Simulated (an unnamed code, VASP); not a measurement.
**TiTe2 in two plane-wave programs**

Aim: how closely do two programs agree when they are given the same cell, functional and k mesh? The cell is a member of a volume series, scaled by 0.94 from a relaxed one, so a pressure remains.

Program: the unnamed code. Level of theory: plane waves, with VASP 6.6.1 beside it; single point at r2SCAN. Results are calculated unless marked as measured.

## Step 1: The starting structure

Symmetry: P-3m1, No. 164, trigonal system. Conventional cell: a = 3.734 Å, b = 3.734 Å, c = 6.681 Å, α = 90.00°, β = 90.00°, γ = 120.00°. Nearest to Ti lie 6 Te at 2.72 Å. Nearest to Te lie 3 Ti at 2.72 Å. Farther neighbours and most contacts between anions are not listed.

Structure file:

```xyz
3
Lattice="3.7340 0.0000 0.0000 -1.8670 3.2337 0.0000 0.0000 0.0000 6.6809" Properties=species:S:1:pos:R:3 pbc="T T T"
Ti    0.0000    0.0000    0.0000
Te    1.8670    1.0779    1.6587
Te    0.0000    2.1558    5.0222
```

## Step 2: VASP: single point, r2SCAN, volume scaled by 0.94

With cell and atoms fixed, the geometry can't cause a difference; cores, projectors, grids and the points listed under the comparison can.

Lines of VASP's logs that name or quote its potential files are left out.

INCAR reads:

```
SYSTEM = TiTe2
PREC = Accurate
ENCUT = 400
EDIFF = 1E-06
NELM = 100
ISMEAR = 0
SIGMA = 0.05
LREAL = .FALSE.
ALGO = Normal
METAGGA = R2SCAN
LASPH = .TRUE.
NBANDS = 18
LORBIT = 11
LWAVE = .FALSE.
LCHARG = .FALSE.
KPAR = 2
ISIF = 2
```

POSCAR reads:

```
TiTe2
1.0
    3.7339984572      0.0000000000      0.0000000000
   -1.8669992286      3.2337375216      0.0000000000
    0.0000000000      0.0000000000      6.6808564883
Ti Te
1 2
Direct
    0.0000000000      0.0000000000      0.0000000000
    0.6666666667      0.3333333333      0.2482701245
    0.3333333333      0.6666666667      0.7517298755
```

KPOINTS reads:

```
Automatic mesh
0
Gamma
6 6 3
0 0 0
```

Potentials, in the order of the species: Ti_sv and Te (PBE family, release 64).

Launch:

```console
mpirun -np 2 vasp_std
```

Numbers of over 12 decimals in the logs are rounded to 6 here.

Output:

```text
[banner, memory and clock lines left out]
running    2 mpi-ranks, on    1 nodes
 distrk:  each k-point on    1 cores,    2 groups
 distr:  one band on    1 cores,    1 groups

 POSCAR found type information on POSCAR TiTe
 POSCAR found :  2 types and       3 ions
|                                                                             |
|               ----> ADVICE to this user running VASP <----                  |
|                                                                             |
|     You enforced a specific xc type in the INCAR file but a different       |
|     [... a line on the potential file left out ...]
|     I HOPE YOU KNOW WHAT YOU ARE DOING!                                     |
|                                                                             |

 LDA part: xc-table for (None), standard interpolation
 POSCAR, INCAR and KPOINTS ok, starting setup
 FFT: planning ... GRIDC
 FFT: planning ... GRID_SOFT
 FFT: planning ... GRID
 WAVECAR not read
 entering main loop
       N       E                     dE             d eps       ncg     rms          rms(c)
DAV:   1     0.110024220354E+03    0.11002E+03   -0.96307E+03   620   0.105E+03
DAV:   2    -0.575826667388E+02   -0.16761E+03   -0.16477E+03   658   0.287E+02
DAV:   3    -0.724073039236E+02   -0.14825E+02   -0.14562E+02  1000   0.806E+01
DAV:   4    -0.728634446068E+02   -0.45614E+00   -0.45469E+00   756   0.138E+01
DAV:   5    -0.728842522946E+02   -0.20808E-01   -0.20776E-01   968   0.263E+00    0.129E+01
DAV:   6    -0.671765518988E+02    0.57077E+01   -0.26301E+01   720   0.467E+01    0.101E+01
DAV:   7    -0.663534368094E+02    0.82312E+00   -0.13906E+01   820   0.247E+01    0.530E+00
DAV:   8    -0.661996194348E+02    0.15382E+00   -0.14363E+00   756   0.774E+00    0.260E+00
DAV:   9    -0.662330608895E+02   -0.33441E-01   -0.16112E-01   672   0.330E+00    0.148E+00
DAV:  10    -0.662066489389E+02    0.26412E-01   -0.14760E-01   706   0.302E+00    0.655E-01
DAV:  11    -0.662084988067E+02   -0.18499E-02   -0.80292E-03   744   0.762E-01    0.634E-01
DAV:  12    -0.662076483357E+02    0.85047E-03   -0.47113E-03   844   0.543E-01    0.271E-01
DAV:  13    -0.662077466277E+02   -0.98292E-04   -0.34667E-04   664   0.164E-01    0.758E-02
DAV:  14    -0.662077536393E+02   -0.70116E-05   -0.31641E-05   758   0.399E-02    0.467E-02
DAV:  15    -0.662077557906E+02   -0.21513E-05   -0.55886E-06   686   0.215E-02    0.191E-02
DAV:  16    -0.662077562379E+02   -0.44731E-06   -0.65567E-07   376   0.703E-03
   1 F= -.66207756E+02 E0= -.66206052E+02  d E =-.340760E-02
```

From OUTCAR (step 2):

```text
ion  position               nearest neighbor table
   1  0.000  0.000  0.000-   2 2.72   3 2.72   3 2.72   2 2.72   2 2.72   3 2.72
   2  0.667  0.333  0.248-   1 2.72   1 2.72   1 2.72
   3  0.333  0.667  0.752-   1 2.72   1 2.72   1 2.72

  LATTYP: Found a hexagonal cell.
 ALAT       =     3.7339984572
 C/A-ratio  =     1.7891963708

 Subroutine GETGRP returns: Found 12 space group operations
 (whereof 12 operations were pure point group operations)

The static configuration has the point symmetry D_3d.

 Found     17 irreducible k-points:

   k-points           NKPTS =     17   k-points in BZ     NKDIM =     17   number of bands    NBANDS=     18

   dimension x,y,z NGX =    24 NGY =   24 NGZ =   48
   dimension x,y,z NGXF=    48 NGYF=   48 NGZF=   96

   ENCUT  =  400.0 eV  29.40 Ry    5.42 a.u.   6.09  6.09 10.89*2*pi/ulx,y,z

   NELECT =      24.0000    total number of electrons

 k-points in reciprocal lattice and weights: Automatic mesh
   0.00000000  0.00000000  0.00000000       0.009
   0.16666667  0.00000000  0.00000000       0.056
   0.33333333  0.00000000  0.00000000       0.056
   0.50000000 -0.00000000  0.00000000       0.028
   0.16666667  0.16666667  0.00000000       0.056
   0.33333333  0.16666667  0.00000000       0.111
   0.33333333  0.33333333  0.00000000       0.019
   0.00000000  0.00000000  0.33333333       0.019
   0.16666667  0.00000000  0.33333333       0.056
[...]
-0.16666667  0.50000000  0.33333333       0.111
   0.33333333  0.33333333  0.33333333       0.037

 average (electrostatic) potential at core
       1 -79.4671       2 -92.3110       3 -92.3110

 E-fermi :   6.6866

 k-point     1 :       0.0000    0.0000    0.0000
  band No.  band energies     occupation
    ...
      5      -6.3649      2.00000
      6      -4.8818      2.00000
      7       1.2807      2.00000
      8       4.6713      2.00000
      9       4.6713      2.00000
     10       6.7980      0.00162
     11       7.1188      0.00000
     12       7.1189      0.00000
     13       7.2135      0.00000
     14       7.7563      0.00000
    ...

 k-point     2 :       0.1667    0.0000    0.0000
  band No.  band energies     occupation
    ...
      8       3.9228      2.00000
      9       4.7068      2.00000
     10       5.3178      2.00000
     11       6.3281      2.00000
     12       6.6777      1.19775
     13       7.0788      0.00000
     14       7.9518      0.00000
     15       8.1665      0.00000
     16       9.5503      0.00000
     17      10.0262      0.00000
    ...

 k-point     3 :       0.3333    0.0000    0.0000
  band No.  band energies     occupation
    ...
      8       2.7319      2.00000
      9       3.1464      2.00000
     10       4.6580      2.00000
     11       5.3059      2.00000
     12       5.6511      2.00000
     13       6.8813      0.00000
     14       8.0705      0.00000
     15       8.2851      0.00000
     16       9.7637      0.00000
     17      10.1396      0.00000
    ...

  Total        2.1281783      2.1281783      1.9241294      0.0000000      0.0000000      0.0000000
  in kB       42.2675965     42.2675965     38.2149954      0.0000000      0.0000000      0.0000000
  external PRESSURE =      40.9167294 kB  Pullay stress =       0.0000000 kB

  energy-cutoff  :      400.00
  volume of cell :       80.67
      direct lattice vectors                 reciprocal lattice vectors
     3.733998457  0.000000000  0.000000000     0.267809430  0.154619847  0.000000000
    -1.866999229  3.233737522  0.000000000     0.000000000  0.309239693  0.000000000
     0.000000000  0.000000000  6.680856488     0.000000000  0.000000000  0.149681407

 POSITION                                       TOTAL-FORCE (eV/Angst)
 -----------------------------------------------------------------------------------
      0.00000      0.00000      0.00000         0.000000      0.000000      0.000000
      1.86700      1.07791      1.65866         0.000000     -0.000000      0.587346
     -0.00000      2.15583      5.02220        -0.000000      0.000000     -0.587346
 -----------------------------------------------------------------------------------
    total drift:                                0.000000      0.000000      0.000000

  FREE ENERGIE OF THE ION-ELECTRON SYSTEM (eV)
  ---------------------------------------------------
  free  energy   TOTEN  =       -66.2077562379 eV

  energy  without entropy=      -66.2043486369  energy(sigma->0) =      -66.20605244

 total charge
# of ion       s       p       d       tot
------------------------------------------
    1        2.170   6.147   1.859  10.177
    2        1.387   2.078   0.041   3.506
    3        1.387   2.078   0.041   3.506
--------------------------------------------------
tot          4.944  10.303   1.941  17.188

[... 3 further parts left out ...]
```

The scan keeps the cell's shape and the fractional positions fixed.

## Step 3: unnamed code: single point, r2SCAN, volume scaled by 0.94

The unnamed code runs on its default PAW (the set named soft_2) files.

The same cell, functional, mesh and smearing now go to the unnamed code, which takes its cutoff from its data sets.

input.yaml reads:

```yaml
crystal:
  lattice:
    - [3.7339984572, 0.0, 0.0]
    - [-1.8669992286, 3.2337375216, 0.0]
    - [0.0, 0.0, 6.6808564883]
  atoms:
    - { symbol: Ti, position: [0.0, 0.0, 0.0] }
    - { symbol: Te, position: [0.6666666667, 0.3333333333, 0.2482701245] }
    - { symbol: Te, position: [0.3333333333, 0.6666666667, 0.7517298755] }
hamiltonian:
  xc: r2scan
  pseudopotentials: { kind: paw }
kpoints:
  mp_grid: { grid: [6, 6, 3] }
scf:
  occupations: { method: gaussian, width: 0.05 }
  n_extra_bands: 4
output:
  forces: true
  stress: true
  eigenvalues: true
  write_density: true
  write_potential: true
  elf: true
  volumetric_format: npy
```

Launch:

```console
dft run input.yaml --threads 2 --pin off --max-ram 4608MiB --backend cpu --events-out ev --progress --plain --runs-dir out
```

Output:

```text
scf.n_extra_bands = 4 over 22 filled bands (N_el = 44.0): the run solves 26 bands
Engine: dft, aarch64-unknown-linux-gnu
Pseudopotentials: kind: paw
Pseudopotential: Ti, paw, valence charge 12, recommended cutoff 500 eV (meta_gga), Ti.paw
Pseudopotential: Te, paw, valence charge 16, recommended cutoff 500 eV (meta_gga), Te.paw
Functional definition: r2SCAN
  parameter k0 = 0.174
  parameter k1 = 0.065
  parameter a1 = 4.9479
  exchange = r2scan_x(k0 = k0, k1 = k1, a1 = a1)
  correlation = r2scan_c
Crystal: 3 atoms, lattice volume = 80.670 Å³
Basis set: ecut = 500 eV, 2041 PW (Γ), exchange–correlation on 120×120×200 points (64 copies of the dense FFT grid, shifted against one another)
Bands: 26, of which v1, the nominal top of the filled ones, is band 22 counted from 1 (21 counted from 0)
Symmetry: 12 space group operations
Space group: P-3m1 (ITA 164), of the structure as read, at distance tolerance 4.3e-5 Å
k-points: 17 of 108
Non-local potential: Ti, projectors of the file, l = 0: 3, l = 1: 2, l = 2: 3, l = 3: 1
Non-local potential: Te, projectors of the file, l = 0: 2, l = 1: 2, l = 2: 2, l = 3: 2
PAW form: soft (Blöchl's): semilocal exchange-correlation on the pseudo side does not see the compensation charge
PAW frozen core: Ti, regenerated for the run's functional (the file was generated under x = pbe(κ = 0.804, μ = 0.219515), c = pbe(β = 0.066725))
PAW frozen core: Te, regenerated for the run's functional (the file was generated under x = pbe(κ = 0.804, μ = 0.219515), c = pbe(β = 0.066725))
PAW one-centre angular grid: Ti, 590 points (default); XC on 160 Gauss nodes
PAW one-centre angular grid: Te, 590 points (default); XC on 160 Gauss nodes
Initial density: superposition of atomic densities (neutral atoms: chi_scale 0, normalization atom), corrected by the library's trained network
Initial wavefunctions: pseudopotential atomic-orbital guess
Functional: x = r2scan, c = r2scan; τ floored in thin density (d = 2e-4 eV/Å³)
SCF iter   1: F=—  HF=-16496.462511 eV  |F-HF|=—  |Δ(HF+E_count)|=         —  Δρ=2.14e-2  dr2=7.76e-1  dr2_τ=2.27e-2  ethr=1.77e-3  ⟨swp⟩=6.2  Hψ=2024  notcnv=0
preconditioner: auto → LDOS  [insulator: Δε(μ)=0.068 eV  Ē_g=6.743 eV  σ=0.050 eV  W_gap=0.66  n_scr=22 (ndim 8)  ℏωp=16.5 eV  f_vac=0.023  D(μ)=1.60/eV (n_scr^D=4)  ε∞_Penn≈7.0  β→1.0]
SCF iter   2: F=—  HF=-16496.523687 eV  |F-HF|=—  |Δ(HF+E_count)|=   6.12e-2  Δρ=2.39e-2  dr2=9.15e-1  dr2_τ=4.73e-2  ethr=1.76e-3  ⟨swp⟩=3.3  Hψ=847  notcnv=0  defer=3
SCF iter   3: F=—  HF=-16496.441818 eV  |F-HF|=—  |Δ(HF+E_count)|=   8.19e-2  Δρ=5.04e-3  dr2=3.32e-2  dr2_τ=3.09e-4  ethr=1.76e-3  ⟨swp⟩=2.0  Hψ=556  notcnv=0  defer=2
SCF iter   4: F=—  HF=-16496.441513 eV  |F-HF|=—  |Δ(HF+E_count)|=   3.06e-4  Δρ=9.82e-4  dr2=1.34e-3  dr2_τ=3.45e-5  ethr=7.55e-5  ⟨swp⟩=2.0  Hψ=581  notcnv=0  defer=2
SCF iter   5: F=—  HF=-16496.441460 eV  |F-HF|=—  |Δ(HF+E_count)|=   5.24e-5  Δρ=3.58e-4  dr2=1.24e-4  dr2_τ=4.06e-6  ethr=3.04e-6  ⟨swp⟩=2.1  Hψ=495  notcnv=0  defer=2
SCF iter   6: F=—  HF=-16496.441457 eV  |F-HF|=—  |Δ(HF+E_count)|=   2.89e-6  Δρ=1.09e-4  dr2=1.19e-5  dr2_τ=5.31e-7  ethr=2.83e-7  ⟨swp⟩=2.9  Hψ=783  notcnv=0  defer=2
SCF iter   7: F=—  HF=-16496.441451 eV  |F-HF|=—  |Δ(HF+E_count)|=   6.06e-6  Δρ=1.61e-5  dr2=1.51e-7  dr2_τ=9.27e-9  ethr=2.70e-8  ⟨swp⟩=2.0  Hψ=796  notcnv=0  defer=2
SCF iter   8: F=-16496.441451 eV  HF=-16496.441451 eV  |F-HF|=2.38e-8  |Δ(HF+E_count)|=   1.07e-7  Δρ=5.11e-6  dr2=3.81e-8  dr2_τ=8.14e-10  ethr=2.27e-10  ⟨swp⟩=10.2  Hψ=2982  notcnv=0
SCF 1 converged in 8 iterations: F = -16496.441451 eV  dr2 = 3.81e-8
  greatest PAW one-centre occupation: 1.001 electrons in one spin orbital (limit 2), on the Ti atom at site 0 (counted from 0), in its partial waves of l = 1
SCF converged after 8 iterations
Free energy (F): -16496.441451 eV
Harris-Foulkes:  -16496.441451 eV  (|F-HF|=2.38e-8)
Internal energy: -16496.438056 eV  (E = F + TS)
E sigma→0 (E₀):  -16496.439754 eV
Entropy (-TS):   -0.003395 eV (-1.132 meV/atom)
Fermi energy:    10.100906 eV
--- Per-component energies (eV) ---
  E_band       = -711.761656
  E_kinetic    = 635.508028
  E_local      = -3662.949808  (includes V_loc(G=0)·N_el)
  E_nonlocal   = -612.704838
  E_hartree    = 2113.799164
  E_xc         = -324.968583
  E_vxc        = -358.140382  (∫ρ·V_xc dr)
  E_paw        = -10430.118274  (= ΣΔE_a)
  E_vpaw       = -963.715819  (= ΣTr[D̂ρ^β])
  E_aug_tail   = 0.000011  (compensation charges beyond the density's cutoff)
  E_vtau       = 22.654172  (kinetic-family band-sum trace: ∫τ·v_τ [+ j·A + Jᵃ·Aᵃ] dr)
  E_ewald      = -4215.320009
  E_core_change = 0.316254  (= ΣΔE_core)
  E_smearing   = -0.003395  (= −TS)
  E_closure    = 0.000000  (closes the sum)
  Σ components = -16496.441451   (vs F -16496.441451, Δ=0.00e0)
--- Forces (eV/Å), atoms counted from 1 ---
  atom   1  Ti     0.00000000     0.00000000     0.00000000
  atom   2  Te    -0.00000000     0.00000000     0.55957851
  atom   3  Te    -0.00000000    -0.00000000    -0.55957851
  max |Σ_I F_I| component: 2.31e-18 eV/Å
--- Stress (GPa, compression-positive) ---
        4.229633      -0.000000       0.000000
        0.000000       4.229633      -0.000000
        0.000000      -0.000000       3.837690
  P = ⅓ Tr σ = 4.0990 GPa (40.990 kbar)
--- Band table (eV; the first three rows and the last of 17) ---
  k-point 0: bands = [... 18 lower, 8.1061, 10.2189, 10.5333, 10.5333, 10.6225, 11.1799, 11.1799, 13.6247]
  k-point 1: bands = [... 18 lower, 8.1352, 8.2832, 10.5289, 10.5289, 11.0347, 11.0347, 11.2380, 13.8385]
  k-point 2: bands = [... 18 lower, 8.1415, 8.7413, 9.7506, 10.0926, 10.4897, 11.3642, 11.5801, 12.9748]
  k-point 16: bands = [... 18 lower, 5.8516, 6.9552, 7.9660, 7.9660, 11.2543, 11.4000, 11.4000, 12.9375]
```

It took 7.4 s on 2 threads of Arm Neoverse N1, shared host; peak memory 0.56 GiB.

The run ends at a pressure of 4.10 GPa, with forces up to 0.56 eV/Å.

## Step 4: Side by side

Known differences besides the potentials themselves: VASP keeps PBE cores, the unnamed code makes them for the functional; the data sets hold 44 valence electrons in the unnamed code (default PAW (the set named soft_2) files) and 24 in VASP; the cutoff is 500 eV in the unnamed code and 400 eV in VASP. Total energies have different zeros and are not compared.

The two programs side by side:

```csv
quantity,unnamed code,VASP,difference
pressure (GPa),4.10,4.09,+0.01
```

Forces (eV/Å; atoms numbered as in POSCAR):

```csv
atom,"unnamed code x, y, z","VASP x, y, z"
Ti1,"0.000, 0.000, 0.000","0.000, 0.000, 0.000"
Te2,"0.000, 0.000, 0.560","0.000, 0.000, 0.587"
Te3,"0.000, 0.000, -0.560","0.000, 0.000, -0.587"
```

The forces differ by 13 meV/Å r.m.s., which is 4.7 % of the r.m.s. force of 0.28 eV/Å (both taken over all components). The unnamed code's pressure holds a Pulay correction of 0.04 GPa; VASP's holds none.

## Step 5: What the set-up changes

Further runs change the set-up of one program: the unnamed code's method, potentials or start, or VASP's data sets, cutoff or form of LDA. The table gives the unnamed code less VASP for each quantity, since a change that brings one quantity closer may part another.

```csv
run,r.m.s. force difference (meV/Å),pressure (GPa)
as above,13,0.0073
cores kept as stored,13,0.0062
The unnamed code's all-electron LAPW method,14,0.0059
The unnamed code's larger PAW set (cutoff 910 eV),13,0.010
norm-conserving potentials (cutoff 1230 eV),15,-0.0024
```

Wall times of the further runs, in the table's order: the unnamed code 8.5 s, the unnamed code 21 s, the unnamed code 16 s and the unnamed code 23 s, on 2 threads of Arm Neoverse N1, shared host.

## Step 6: unnamed code: single point, r2SCAN, volume scaled by 0.96

A single point gives forces, pressure and levels at one fixed geometry, so differences don't come from the geometry; what else differs is listed under the comparison. The cell compared in this pair holds 82.39 Å³, against 80.67 Å³ for the pair before.

The cell is a member of a volume series, scaled by 0.96 from a relaxed one, so a pressure remains.

input.yaml, the sections that differ from step 3:

```yaml
crystal:
  lattice:
    - [3.7602950873, 0.0, 0.0]
    - [-1.8801475437, 3.2565110714, 0.0]
    - [0.0, 0.0, 6.7279063236]
  atoms:
    - { symbol: Ti, position: [0.0, 0.0, 0.0] }
    - { symbol: Te, position: [0.6666666667, 0.3333333333, 0.2482701245] }
    - { symbol: Te, position: [0.3333333333, 0.6666666667, 0.7517298755] }
output:
  forces: true
  stress: true
  eigenvalues: true
# hamiltonian, kpoints, scf: as in step 3
```

Output:

```text
[...]
Crystal: 3 atoms, lattice volume = 82.386 Å³
Basis set: ecut = 500 eV, 2053 PW (Γ), exchange–correlation on 120×120×200 points (64 copies of the dense FFT grid, shifted against one another)
Bands: 26, of which v1, the nominal top of the filled ones, is band 22 counted from 1 (21 counted from 0)
Symmetry: 12 space group operations
[...]
k-points: 17 of 108
[...]
--- Band table (eV; the first three rows and the last of 17) ---
  k-point 0: bands = [... 18 lower, 7.8128, 9.8754, 10.1988, 10.1988, 10.2997, 10.8020, 10.8020, 13.1965]
  k-point 1: bands = [... 18 lower, 7.8409, 8.0040, 10.1948, 10.1948, 10.6633, 10.6633, 10.8709, 13.3981]
  k-point 2: bands = [... 18 lower, 7.8454, 8.4295, 9.4278, 9.7469, 10.1639, 11.0035, 11.2031, 12.5658]
  k-point 16: bands = [... 18 lower, 5.6308, 6.6997, 7.6766, 7.6766, 10.8975, 11.0409, 11.0409, 12.5334]
[key lines of the parts left out:]
SCF converged after 7 iterations
Free energy (F): -16496.477320 eV
Fermi energy:    9.778094 eV
P = ⅓ Tr σ = 2.6185 GPa (26.185 kbar)
```

Run time: 5.7 s. Hardware: 2 threads; peak memory 0.56 GiB.

The run ends at a pressure of 2.62 GPa, with forces up to 0.35 eV/Å.

(Part 1 of 2 ends here.)

[Lines on the potential files, build, host, timing and source positions are cut from VASP's logs without a mark.]

[Logs are printed without paths, hosts, clocks, repeated set-up lines and the standing remarks that a program may print on its own settings, such as how far it seeks lower states.]

[Hosts, paths, dates, database ids (printed as entryN), source tags and the programs' standing remarks are cut or masked in the printed files.]
